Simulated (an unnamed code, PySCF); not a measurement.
Potential energy curve for Be₂, singlet. Each curve is given relative to its own lowest point near equilibrium.

| R / Å | A | B | C |
|---|---|---|---|
| 1.88 | 54.7 | 61.0 | 47.1 |
| 2.04 | 22.1 | 22.8 | 15.2 |
| 2.11 | 12.9 | 13.4 | 7.9 |
| 2.30 | 1.1 | 1.7 | 0.0 |
| 2.41 | 0.0 | 0.0 | 0.0 |
| 2.52 | 0.0 | 0.1 | 1.3 |
| 2.62 | 1.5 | 0.8 | 2.8 |
| 2.69 | 3.1 | 1.5 | 3.9 |
| 2.79 | 5.8 | 2.5 | 5.6 |
| 2.90 | 8.9 | 3.5 | 7.6 |
| 3.07 | 13.8 | 4.5 | 10.5 |
| 3.41 | 22.1 | 5.5 | 15.0 |
| 3.78 | 28.3 | 5.8 | 17.8 |
| 4.16 | 32.1 | 6.1 | 19.2 |
| 4.57 | 34.4 | 6.5 | 19.9 |
| 5.00 | 35.5 | 6.9 | 20.1 |
| 5.49 | 36.0 | 7.1 | 20.1 |
| 6.15 | 36.1 | 7.3 | 20.1 |
| 6.84 | 36.1 | 7.4 | 20.0 |
| 7.52 | 36.0 | 7.5 | 19.9 |

Energies in kJ/mol.

### Question
Which curve belongs to which method? The methods are the unnamed code with FIC MRCISD+Q on CASSCF(4,8)/cc-pVQZ, frozen core; unrestricted B3LYP/cc-pVQZ (unnamed code); PySCF 2.14.0 with unrestricted BP86/6-31G*, spherical d.

### Answer
A is UKS-BP86/6-31G*; B is MRCISD+Q; C is UKS-B3LYP.

The unrestricted determinant behind UKS-B3LYP is spin-contaminated at 1.88 to 2.62 Å (<S²> up to 0.7, against 0.00 for a pure singlet). The unrestricted determinant behind UKS-BP86/6-31G* is spin-contaminated at 1.88 to 2.30 Å (<S²> up to 0.7, against 0.00 for a pure singlet).
